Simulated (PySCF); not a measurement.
Gas-phase reaction: 3 C4H10 (n-butane) = 4 C2H6 + C4H6 (butadiene)

Computed with PySCF and rigid-rotor harmonic-oscillator thermochemistry at 1 bar. Table values come from the NASA 1993 polynomials. S°(298 K) at PBE0/def2-TZVP differs from the NASA 1993 table for C4H10 (n-butane) (-9 J/mol/K); whether the harmonic model or the table's entry is off was not settled. † marks an energy on the PBE0/def2-TZVP geometry and frequencies. CCSD(T) freezes the core. All species are closed-shell singlets. CCSD(T) isn't extrapolated to the basis-set limit. The harmonic model lacks anharmonicity and excited electronic states, which grow with temperature; levels with a mode under 35 cm⁻¹ are left out. Internal rotation in C4H10 (n-butane), C2H6, C4H6 (butadiene) is treated as a harmonic vibration of one conformer, which makes the entropy rough.

log10 K (1 bar standard state):

| T (K) | table | BLYP/def2-TZVP† | CCSD(T)/def2-SVP† | HF/def2-TZVP† | M06-2X/def2-TZVP† |
|---|---|---|---|---|---|
| 500 | -2.0 | 8.1 | -2.7 | 4.0 | -1.9 |
| 600 | 0.6 | 9.2 | 0.2 | 5.8 | 0.9 |
| 1000 | 5.7 | 11.3 | 5.9 | 9.3 | 6.3 |
| 1600 | 8.3 | 12.2 | 8.8 | 10.9 | 9.1 |
| 2500 | 9.8 | 12.5 | 10.3 | 11.7 | 10.5 |
Ten kJ in ΔG° is worth 1.04 decades in K at 500 K and 0.21 at 2500 K.
